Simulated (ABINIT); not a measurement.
**ABINIT run on Au (Fm-3m, 1 atom in the cell): self-consistent single point**

Method: PBEsol, norm-conserving pseudopotentials (PseudoDojo nc-sr-04 PBEsol standard) (plane waves; ABINIT 10.0.3).

Input:

```
# Au, PseudoDojo nc-sr-04 PBEsol standard
pp_dirpath "./"
pseudos "Au.upf"
acell 3*1.0 Angstrom
rprim
        -0.0000000000    2.0338800000    2.0338800000
         2.0338800000   -0.0000000000    2.0338800000
         2.0338800000    2.0338800000   -0.0000000000
natom 1
ntypat 1
znucl 79
typat 1
xred    0.0000000000    0.0000000000    0.0000000000
ecut 38 Ha
occopt 3
tsmear 0.1 eV
nband 15
kptopt 1
ngkpt 8 8 8
nshiftk 1
shiftk 0 0 0
nstep 50
tolvrs 1.0e-12
prtwf 0
prtden 0
```

Output, abridged:

```
 Symmetries : space group Fm -3 m (#225); Bravais cF (face-center cubic)

 -outvars: echo values of preprocessed input variables --------
            acell      1.8897261329E+00  1.8897261329E+00  1.8897261329E+00 Bohr
             ecut      3.80000000E+01 Hartree
              ixc     -116133
         kptrlatt        8    0    0      0    8    0      0    0    8
          kptrlen      4.34839692E+01
            natom           1
            nband          15
            ngfft          32      32      32
             nkpt          29
            nstep          50
             nsym          48
           ntypat           1
           occopt           3
            rprim     -0.0000000000E+00  2.0338800000E+00  2.0338800000E+00
                       2.0338800000E+00 -0.0000000000E+00  2.0338800000E+00
                       2.0338800000E+00  2.0338800000E+00 -0.0000000000E+00
          spgroup         225
           tolvrs      1.00000000E-12
           tsmear      3.67493254E-03 Hartree
            typat      1
            znucl       79.00000

== DATASET  1 ==================================================================

 Real(R)+Recip(G) space primitive vectors, cartesian coordinates (Bohr,Bohr^-1):
 R(1)=  0.0000000  3.8434762  3.8434762  G(1)= -0.1300906  0.1300906  0.1300906
 R(2)=  3.8434762  0.0000000  3.8434762  G(2)=  0.1300906 -0.1300906  0.1300906
 R(3)=  3.8434762  3.8434762  0.0000000  G(3)=  0.1300906  0.1300906 -0.1300906
 Unit cell volume ucvol=  1.1355404E+02 bohr^3
 Angles (23,13,12)=  6.00000000E+01  6.00000000E+01  6.00000000E+01 degrees

 getcut: wavevector=  0.0000  0.0000  0.0000  ngfft=  32  32  32
         ecut(hartree)=     38.000   => boxcut(ratio)=   2.12155

12 -116133 3 -1 1340                          pspcod,pspxc,lmax,lloc,mmax
     nproj     2     2     2     1

   6.12173466E+02                                ecore*ucvol(ha*bohr**3)

_setup2: Arith. and geom. avg. npw (full set) are    1270.682    1270.659

--- !BeginCycle
solver: {iscf: 7, nstep: 50, nline: 4, wfoptalg: 0, }
tolerances: {tolvrs: 1.00E-12, }
...

     iter   Etot(hartree)      deltaE(h)  residm     vres2
 ETOT  1  -147.37259593119    -1.474E+02 1.203E-01 7.545E+01
 ETOT  2  -147.40807232406    -3.548E-02 3.217E-03 5.519E+01
 ETOT  3  -147.42097713134    -1.290E-02 1.871E-03 1.826E-02
 ETOT  4  -147.42098253611    -5.405E-06 6.244E-04 2.095E-04
 ETOT  5  -147.42098255135    -1.524E-08 1.536E-04 9.172E-06
 ETOT  6  -147.42098255291    -1.560E-09 1.165E-04 5.518E-09
 ETOT  7  -147.42098255290     2.274E-12 2.764E-05 3.292E-11
 ETOT  8  -147.42098255291    -3.041E-12 2.208E-05 2.485E-14

 At SCF step    8       vres2   =  2.48E-14 < tolvrs=  1.00E-12 =>converged.

 Cartesian components of stress tensor (hartree/bohr^3)
  sigma(1 1)= -8.61331319E-05  sigma(3 2)=  0.00000000E+00
  sigma(2 2)= -8.61331319E-05  sigma(3 1)=  0.00000000E+00
  sigma(3 3)= -8.61331319E-05  sigma(2 1)=  0.00000000E+00

 ----iterations are completed or convergence reached----

 reduced coordinates (array xred) for    1 atoms
       0.000000000000      0.000000000000      0.000000000000
 cartesian forces (eV/Angstrom) at end:
    1     -0.00000000000000    -0.00000000000000    -0.00000000000000
 frms,max,avg= 0.0000000E+00 0.0000000E+00   0.000E+00  0.000E+00  0.000E+00 e/A
 length scales=  1.889726132886  1.889726132886  1.889726132886 bohr
              =  1.000000000000  1.000000000000  1.000000000000 angstroms
 Fermi (or HOMO) energy (hartree) =   0.48234   Average Vxc (hartree)=  -0.51207
 Eigenvalues (hartree) for nkpt=  29  k points:
 kpt#   1, nband= 15, wtk=  0.00195, kpt=  0.0000  0.0000  0.0000 (reduced coord)
  -3.40130   -1.60790   -1.60790   -1.60790    0.11252    0.30835    0.30835    0.30835
   0.36604    0.36604    1.01213    1.16146    1.16146    1.16146    1.34373
      occupation numbers for kpt#   1
   2.00000    2.00000    2.00000    2.00000    2.00000    2.00000    2.00000    2.00000
   2.00000    2.00000    0.00000    0.00000    0.00000    0.00000    0.00000
 prteigrs : prtvol=0 or 1, do not print more k-points.

--- !EnergyTerms
comment             : Components of total free energy in Hartree
kinetic             :  4.25317638980302E+01
hartree             :  2.57611661847872E+01
xc                  : -2.51371410668796E+01
Ewald energy        : -1.07658739651312E+02
psp_core            :  5.39103215314624E+00
local_psp           : -9.07061481559354E+01
non_local_psp       :  2.39778428013170E+00
internal            : -1.47420282358032E+02
'-kT*entropy'       : -7.00194874988725E-04
total_energy        : -1.47420982552907E+02
total_energy_eV     : -4.01152894526551E+03
band_energy         : -1.28959704143490E+01
...

-Cartesian components of stress tensor (GPa)         [Pressure=  2.5341E+00 GPa]
- sigma(1 1)= -2.53412380E+00  sigma(3 2)=  0.00000000E+00
- sigma(2 2)= -2.53412380E+00  sigma(3 1)=  0.00000000E+00
- sigma(3 3)= -2.53412380E+00  sigma(2 1)=  0.00000000E+00

 Calculation completed.
```

The run converged in 8 iterations.

The starting cell has typed, rounded lattice constants, without a prior relaxation at this level. Its lattice was rescaled by up to half a per cent.
